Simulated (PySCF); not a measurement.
Gas-phase reaction: 2 CH3CF3 = 2 CH2F2 + CH2CF2

Method: PySCF energies plus ideal-gas RRHO corrections (1 bar). † marks an energy on the PBE0/def2-TZVP geometry and frequencies. MP2 and CCSD(T) freeze the core. All species are closed-shell singlets. MP2 isn't extrapolated to the basis-set limit; its ΔH°(298 K) is 293.4 kJ in def2-SVP and 260.2 kJ in def2-TZVPP. CCSD(T) isn't extrapolated to the basis-set limit; its ΔH°(298 K) is 282.3 kJ in def2-SVP and 252.8 kJ in def2-TZVPP. The harmonic model lacks anharmonicity and excited electronic states, which grow with temperature; levels with a mode under 35 cm⁻¹ are left out. Internal rotation in CH3CF3 is treated as a harmonic vibration of one conformer, which makes the entropy rough.

ΔH° and ΔS° at 298 K: CCSD(T)/def2-TZVPP† 253 kJ, 185 J/K; M06-2X/def2-TZVP† 254 kJ, 185 J/K; MP2/def2-SVP† 293 kJ, 185 J/K.

Q: With the heat capacities included, give log10 K (1 bar) at 600, 1200, 1800, 2000, 2500 K from CCSD(T)/def2-TZVPP†, M06-2X/def2-TZVP†, MP2/def2-SVP†.

A: 
| T (K) | CCSD(T)/def2-TZVPP† | M06-2X/def2-TZVP† | MP2/def2-SVP† |
|---|---|---|---|
| 600 | -12.5 | -12.6 | -16.0 |
| 1200 | -1.9 | -1.9 | -3.6 |
| 1800 | 1.5 | 1.5 | 0.3 |
| 2000 | 2.2 | 2.1 | 1.1 |
| 2500 | 3.3 | 3.3 | 2.5 |
